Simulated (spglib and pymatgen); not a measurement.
Space group P4/nmm, origin choice 1 (No. 129); a = 4.2667 Å, b = 4.2667 Å, c = 10.0543 Å, α = 90.00°, β = 90.00°, γ = 90.00°

| atom | site | symmetry | x | y | z |
|---|---|---|---|---|---|
| Nd | 2c | 4mm | 0.0000 | 0.5000 | 0.2557 |
| Ge | 2b | -4m2 | 0.5000 | 0.5000 | 0.5000 |
| Ge | 2c | 4mm | 0.5000 | 0.0000 | 0.1310 |
| Ir | 2a | -4m2 | 0.0000 | 0.0000 | 0.0000 |
| Ir | 2c | 4mm | 0.5000 | 0.0000 | 0.3732 |

Q: Compute the powder pattern for Cu Kα radiation (λ = 1.54184 Å).

A: Simulated powder pattern, Cu Kα, λ = 1.54184 Å (kinematic, ideal powder, no thermal factors, no anomalous dispersion; the 30 strongest lines at most, above 1 %, up to 2θ = 90°):

| 2θ (°) | d (Å) | I/Imax (%) | hkl |
|---|---|---|---|
| 17.64 | 5.027 | 9.5 | (002) |
| 22.64 | 3.928 | 3.9 | (101) |
| 26.60 | 3.351 | 12 | (003) |
| 27.42 | 3.253 | 11 | (102) |
| 29.61 | 3.017 | 8.8 | (110) |
| 30.95 | 2.890 | 32 | (111) |
| 34.02 | 2.636 | 61 | (103) |
| 34.68 | 2.587 | 100 | (112) |
| 42.37 | 2.133 | 75 | (200) |
| 46.23 | 1.964 | 3.4 | (202) |
| 47.06 | 1.931 | 38 | (114) |
| 50.15 | 1.819 | 24 | (105) |
| 50.73 | 1.800 | 9.1 | (203) |
| 51.21 | 1.784 | 4.5 | (212) |
| 55.41 | 1.658 | 31 | (213) |
| 56.59 | 1.627 | 2.8 | (204) |
| 59.24 | 1.560 | 2.8 | (106) |
| 61.47 | 1.509 | 25 | (220) |
| 63.51 | 1.465 | 14 | (116) |
| 63.58 | 1.463 | 3.4 | (205) |
| 67.69 | 1.384 | 20 | (215) |
| 68.17 | 1.376 | 4.0 | (223) |
| 70.41 | 1.337 | 6.7 | (311) |
| 72.15 | 1.309 | 7.0 | (303) |
| 72.54 | 1.303 | 24 | (312) |
| 75.51 | 1.259 | 2.9 | (216) |
| 75.67 | 1.257 | 6.7 | (008) |
| 80.85 | 1.189 | 16 | (314) |
| 83.20 | 1.161 | 5.7 | (305) |
| 87.40 | 1.116 | 8.8 | (323) |

The structure is the DFT-relaxed one (GGA, GGA+U or r2SCAN) of Materials Project entry mp-1080558. By spglib and pymatgen, symprec 0.01 Å.
